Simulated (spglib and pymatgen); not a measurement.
```cif
data_Ba4Cr4Fe4Gd4O24
_chemical_formula_sum 'Ba4 Gd4 Cr4 Fe4 O24'
_space_group_name_H-M_alt 'F-43m'
_space_group_IT_number 216
_space_group_name_Hall 'F -4 2 3'
_cell_length_a 8.28998
_cell_length_b 8.28998
_cell_length_c 8.28998
_cell_angle_alpha 90.000
_cell_angle_beta 90.000
_cell_angle_gamma 90.000
loop_
_atom_site_label
_atom_site_type_symbol
_atom_site_symmetry_multiplicity
_atom_site_Wyckoff_symbol
_atom_site_fract_x
_atom_site_fract_y
_atom_site_fract_z
_atom_site_occupancy
Ba1 Ba 4 c 0.25000 0.25000 0.25000 1
Gd1 Gd 4 b 0.50000 0.50000 0.50000 1
Cr1 Cr 4 a 0.00000 0.00000 0.00000 1
Fe1 Fe 4 d 0.75000 0.75000 0.75000 1
O1 O 24 f 0.00000 0.00000 0.23961 1
```

Problem. How many optical modes are there at Γ, of which symmetry, and which show in IR and Raman spectra?

Solution. Point group -43m, 10 atoms in the primitive cell, 30 modes. Γ = A1 + E + 2T1 + 7T2. Acoustic: T2. IR active: 6T2. Raman active: A1 + E + 6T2. Silent: 2T1. (Labels as in phonopy's character tables, standard setting.)

Problem. Can this crystal be polar, piezoelectric or chiral, and how many independent tensor components has it?

Solution. 
| Item | Value |
|---|---|
| Point group | -43m |
| Centre of inversion | no |
| Chiral (Sohncke) group | no |
| Spontaneous polarisation | forbidden |
| Dielectric tensor | 1 independent; non-zero ε11, ε22, ε33 |
| Piezoelectric tensor | 1 independent; non-zero d14, d25, d36 |
| Elastic tensor | 3 independent; non-zero C11, C12, C13, C22, C23, C33, C44, C55, C66 |

(Cartesian frame: a along x, b in the xy plane; Voigt indices.)

Coordinates from mp-1518724 of the Materials Project (computed, not measured). Worked out with spglib and pymatgen to 0.01 Å.
